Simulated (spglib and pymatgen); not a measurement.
**Li$_{2}$CrF$_{6}$: a form to analyse**

An unreduced description of a crystal follows.

```
CELL_PARAMETERS angstrom
      7.02976   -10.74409    -1.36096
     -1.28288    -8.90962     4.66245
     -6.09556    -0.28880     2.51598
ATOMIC_POSITIONS crystal
  Cr 0.84832 0.94685 0.64983
  Cr 0.34832 0.94685 0.14983
  F  0.49966 0.64428 0.25954
  F  0.31126 0.63514 0.76868
  F  0.38538 0.25856 0.53098
  F  0.61997 0.02250 0.38571
  F  0.07667 0.87120 0.91395
  F  0.84984 0.94498 0.93198
  F  0.19973 0.24814 0.66007
  F  0.90736 0.38816 0.98880
  F  0.49691 0.64556 0.63959
  F  0.84680 0.94872 0.36768
  F  0.78928 0.50554 0.31086
  F  0.19698 0.24942 0.04012
  Li 0.49023 0.63914 0.93882
  Li 0.66897 0.29200 0.78596
  Li 0.20641 0.25456 0.36084
  Li 0.02767 0.60170 0.51370
```

### Question
What is the symmetry of this crystal? Give space group, standard cell and sites.

### Answer
Monoclinic, point group 2/m, Pearson symbol mP18; the primitive cell holds 18 atoms. Sites, in one of the equivalent choices of origin:

Space group P2₁/c (No. 14); a = 4.661 Å, b = 4.674 Å, c = 10.104 Å, α = γ = 90.00°, β = 117.09°

```
atom  site  symmetry       x       y       z
----  ----  --------  ------  ------  ------
Li      4e         1  0.6606  0.4813  0.1658
Cr      2a        -1  0.0000  0.0000  0.0000
F       4e         1  0.2788  0.2197  0.4996
F       4e         1  0.3442  0.8071  0.1512
F       4e         1  0.0399  0.6885  0.3473
```

Coordinates from mp-1180673 of the Materials Project (computed, not measured). (spglib and pymatgen; tolerance 0.01 Å.)
